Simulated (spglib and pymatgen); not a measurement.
```cif
data_Se4Yb4
_chemical_formula_sum 'Yb4 Se4'
_space_group_name_H-M_alt 'Fm-3m'
_space_group_IT_number 225
_space_group_name_Hall '-F 4 2 3'
_cell_length_a 5.91584
_cell_length_b 5.91584
_cell_length_c 5.91584
_cell_angle_alpha 90.000
_cell_angle_beta 90.000
_cell_angle_gamma 90.000
loop_
_atom_site_label
_atom_site_type_symbol
_atom_site_symmetry_multiplicity
_atom_site_Wyckoff_symbol
_atom_site_fract_x
_atom_site_fract_y
_atom_site_fract_z
_atom_site_occupancy
Yb1 Yb 4 b 0.50000 0.50000 0.50000 1
Se1 Se 4 a 0.00000 0.00000 0.00000 1
```

### Question
Compute the powder pattern for Cu Kα1 radiation (λ = 1.54056 Å).

### Answer
Simulated powder pattern, Cu Kα1, λ = 1.54056 Å (kinematic, ideal powder, no thermal factors, no anomalous dispersion; the 30 strongest lines at most, above 1 %, up to 2θ = 90°):

| 2θ (°) | d (Å) | I/Imax (%) | hkl |
|---|---|---|---|
| 26.07 | 3.416 | 26 | (111) |
| 30.19 | 2.958 | 100 | (200) |
| 43.22 | 2.092 | 76 | (220) |
| 51.17 | 1.784 | 14 | (311) |
| 53.62 | 1.708 | 27 | (222) |
| 62.78 | 1.479 | 13 | (400) |
| 69.16 | 1.357 | 5.7 | (331) |
| 71.23 | 1.323 | 35 | (420) |
| 79.27 | 1.208 | 26 | (422) |
| 85.15 | 1.139 | 4.4 | (511)+(333) |

The structure is the DFT-relaxed one (GGA, GGA+U or r2SCAN) of Materials Project entry mp-286. By spglib and pymatgen, symprec 0.01 Å.
